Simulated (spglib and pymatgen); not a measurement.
Space group P6₃mc (No. 186); a = b = 4.695 Å, c = 7.411 Å, α = β = 90.00°, γ = 120.00°

| atom | site | symmetry | x | y | z |
|---|---|---|---|---|---|
| Dy | 2a | 3m. | 0.0000 | 0.0000 | 0.2241 |
| Ag | 2b | 3m. | 0.3333 | 0.6667 | 0.0400 |
| Sn | 2b | 3m. | 0.3333 | 0.6667 | 0.4440 |

All Dy atoms are moved by 0.15 Å along [100], the rest is kept.

Question: Give the symmetry of the changed crystal and its independent sites.

Answer: Monoclinic, point group m (order 2, from 12), Pearson symbol mS12. (No energy is implied.) Sites in one of the equivalent settings:

Space group Cc (No. 9); a = 4.6948 Å, b = 8.1316 Å, c = 7.4114 Å, α = 90.00°, β = 90.00°, γ = 90.00°

```
atom  site  symmetry       x       y       z
----  ----  --------  ------  ------  ------
Dy      4a         1  0.0320  0.0000  0.2241
Ag      4a         1  0.0000  0.3333  0.0400
Sn      4a         1  0.0000  0.3333  0.4440
```

The structure is the DFT-relaxed one (GGA, GGA+U or r2SCAN) of Materials Project entry mp-21198. Worked out with spglib and pymatgen to 0.01 Å.
